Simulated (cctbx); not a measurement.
## Occupancies in GaRhS3

Cell a = 3.9720 Å, b = 3.9720 Å, c = 14.3390 Å, α = 90.00°, β = 90.00°, γ = 120.00°; space group P6_3/mmc (no. 194); nominal formula GaRhS3.

The data are simulated with cctbx, not measured: synchrotron X-rays, λ = 0.7749 Å, to d = 0.84 Å, 80 % of the full sphere, strongest reflection 70000 counts, noise from counting, a 4 % proportional error and a noise floor of 4 counts (s.d.); no absorption, and some extinction, which the refinements don't model.

With every site full:

```text
Rint 0.033, 92 unique reflections to 0.84 A
cycle     R1     wR2    GooF  max shift (A)
   1  0.1244  0.3412  23.554   0.00100
   2  0.0352  0.1237   8.541   0.00001
final R1 0.0352 wR2 0.1237 GooF 8.541  parameters 9  data/parameter 10.2
atom        x        y        z      Ueq    occ   su(xyz)  su(Uiso or U11)
Rh1    0.00000  0.00000  0.00000   0.0055  1.000  0.00000  0.0011
Ga1    0.33333  0.66667  0.75000   0.0039  1.000  0.00000  0.0011
S1     0.33333  0.66667  0.58007   0.0197  1.000  0.00034  0.0015
S2     0.00000  0.00000  0.25000   0.0043  1.000  0.00000  0.0020
difference map: max 1.37 min -2.66 rms 0.33
Q1    0.0000  0.0000  0.0000    2    1.37  0.00 A from Rh1
Q2    0.3333  0.6667  0.7500    2    0.70  0.00 A from Ga1
Q3    0.1943  0.3887  0.0574   12    0.34  1.57 A from Rh1
Q4    0.1620  0.3241  0.5764   12    0.30  1.18 A from S1
Q5    0.0852  0.1703  0.2500    6    0.29  0.59 A from S2
Q6    0.2290  0.4580  0.6463   12    0.29  1.19 A from S1
```

With the occupancies of the suspect sites free, each still typed as its main element:

```text
Rint 0.033, 92 unique reflections to 0.84 A
cycle     R1     wR2    GooF  max shift (A)
   1  0.0885  0.2878  19.988   0.00016
  15  0.0091  0.0164   1.140   0.00000
final R1 0.0091 wR2 0.0164 GooF 1.138  parameters 10  data/parameter 9.2
atom        x        y        z      Ueq    occ   su(xyz)  su(Uiso or U11)
Rh1    0.00000  0.00000  0.00000   0.0069  1.000  0.00000  0.0001
Ga1    0.33333  0.66667  0.75000   0.0054  1.000  0.00000  0.0001
S1     0.33333  0.66667  0.58003   0.0066  0.751  0.00005  0.0003
S2     0.00000  0.00000  0.25000   0.0059  1.000  0.00000  0.0003
su of occupancy S1: 0.003
difference map: max 0.15 min -0.55 rms 0.09
Q1    0.1885  0.3770  0.5816   12    0.16  1.00 A from S1
Q2    0.2107  0.4214  0.6547   12    0.15  1.36 A from S1
Q3    0.0840  0.5420  0.7022   12    0.14  1.10 A from Ga1
Q4    0.1539  0.3078  0.1603   12    0.14  1.67 A from S2
Q5    0.1800  0.3600  0.0830   12    0.13  1.72 A from Rh1
Q6    0.2184  0.4367  0.5403   12    0.13  0.98 A from S1
```

**Question.** What is the disorder?

X-rays count electrons. S1 refines to 0.751(0.003), or 12.0 electrons; the site truly holds 0.75 S, 12.0 electrons, which is 0.750 of S. A value under 1 can't tell vacancies from a lighter guest, and one over 1 needs a heavier guest; chemistry or a second radiation must settle which. Occupancy correlates with U and the scale, so the match is approximate.

Freeing them takes R1 from 0.0352 to 0.0091 and GooF from 8.54 to 1.14.

This is a model crystal, built by substitution and not relaxed, with assumed displacement parameters.

Run times and hardware (cctbx, GaRhS3), all on 1 thread of Arm Neoverse N1, shared host:

| run | wall time |
| --- | --- |
| refinement (altered settings) | 0.74 s |
| refinement | 2.3 s |

[Middle refinement cycles are left out of these outputs.]

[Logs are printed without paths, hosts, clocks, repeated set-up lines and the standing remarks that a program may print on its own settings, such as how far it seeks lower states.]
